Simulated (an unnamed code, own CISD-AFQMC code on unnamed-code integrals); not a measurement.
BCl, SMILES `[B]Cl` (lower singlet) (charge 0, multiplicity 1). This singlet lies 2.52 eV below the relaxed triplet at the level composite: frozen-core CCSD(T) with HF/cc-pV5Z and the correlation energy extrapolated as X^-3 from cc-pVQZ and cc-pV5Z, plus CCSDT(Q) minus CCSD(T) in cc-pVTZ // B3LYP-D3(BJ)/def2-TZVP (unnamed code).

Cartesian coordinates (Å):
SMILES: [B]Cl
```xyz
2

B      0.8607     0.0000     0.0000
Cl    -0.8607     0.0000     0.0000
```
Charge 0, multiplicity 1.

Frozen-core correlation energies in cc-pVTZ at a geometry from B3LYP-D3(BJ)/def2-TZVP, on an HF energy of -484.15598 Ha (<S^2> = 0.00, restricted and unstable towards unrestricted orbitals). Wave-function levels are from the unnamed code, the walk from an own CISD-AFQMC code on the unnamed code integrals (time step 0.005/Ha, trial state from CCSD amplitudes, largest double 0.10).

```csv
level,correlation energy (mHa)
MP2,-259.5
CCSD,-288.9
CCSD(T),-302.4
CCSDT(Q),-304.0
```

Task: What correlation energy does phaseless AFQMC give, and where does it lie among these levels?

Result: -303.7 ± 0.3 mHa (one standard error). AFQMC minus each level: MP2 -44.2 mHa, CCSD -14.7 mHa, CCSD(T) -1.3 mHa, CCSDT(Q) +0.3 mHa.
